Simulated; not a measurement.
Someone proposes this structure and relaxes it. Al(Me)3(NH3) (intended: bonds 3 Al–C, 1 Al–N, 9 C–H, 3 H–N), torsions set: C2-Al1-C6-H7 = 60 deg, C2-Al1-C10-H11 = 60 deg.

```xyz
17

Al    -0.2379     0.1145     0.1999
C      0.0705     2.0752    -0.1088
H      0.8843     2.3269    -0.7967
H      0.3007     2.5989     0.8244
H     -0.8187     2.5712    -0.5098
C      0.4279    -0.6906     1.9149
H     -0.0212    -0.2277     2.8003
H      1.5119    -0.6438     2.0690
H      0.1697    -1.7527     1.9778
C     -1.8050    -0.7571    -0.7033
H     -1.7356    -0.6745    -1.7930
H     -2.7523    -0.2789    -0.4334
H     -1.9413    -1.8233    -0.4963
N      1.2962    -0.6203    -1.0781
H      1.3822    -1.6279    -0.9910
H      2.1842    -0.1951    -0.8312
H      1.0843    -0.3945    -2.0449
```
Charge 0, spin multiplicity 1.

Question: Describe the outcome of relaxing it with PBE0/def2-TZVP, restricted.

Answer: After 10 energy evaluations the energy has fallen by 5.33 kJ/mol and the intended bonds are there. The end point (Cs): first-order saddle, 107i cm⁻¹. The set torsions now read 73, 46°. The lowest imaginary mode moves mainly H3, H5, H4.
Displaced along the imaginary mode, the structure relaxes by a further 2.84 kJ/mol and now the bonds are those of the previous point (now against before: another conformation, H–C–Al–N torsions 61° against 1/60/62/119°). The end point (C3v): minimum. The set torsions now read 73, 46°.

Final geometry:
Distances (Å): Al1–C2 1.983, Al1–C6 1.983, Al1–C10 1.983, Al1–N14 2.082, C2–H3 1.096, C2–H4 1.096, C2–H5 1.097, C6–H7 1.096, C6–H8 1.097, C6–H9 1.097, C10–H11 1.097, C10–H12 1.096, C10–H13 1.097, N14–H15 1.015, N14–H16 1.015, N14–H17 1.015; angles (°): C2–Al1–C6 117.1, C2–Al1–C10 117.1, C2–Al1–N14 99.9, C6–Al1–C10 117.1, C6–Al1–N14 99.9, C10–Al1–N14 99.9, Al1–C2–H3 113.1, Al1–C2–H4 110.8, Al1–C2–H5 113.1, H3–C2–H4 106.1, H3–C2–H5 107.2, H4–C2–H5 106.1, Al1–C6–H7 110.8, Al1–C6–H8 113.1, Al1–C6–H9 113.1, H7–C6–H8 106.1, H7–C6–H9 106.1, H8–C6–H9 107.2, Al1–C10–H11 113.1, Al1–C10–H12 110.8, Al1–C10–H13 113.1, H11–C10–H12 106.1, H11–C10–H13 107.2, H12–C10–H13 106.1, Al1–N14–H15 111.1, Al1–N14–H16 111.1, Al1–N14–H17 111.0, H15–N14–H16 107.8, H15–N14–H17 107.8, H16–N14–H17 107.8.

Bonds are judged by distance (1.2 times the sum of covalent radii, 1.32 for bridging hydrogen, 1.5 where pieces are held stiffly; atoms across a flat four-ring of two O, N, S or halogen bridges, and doubly bridged s-block atoms, are not joined).
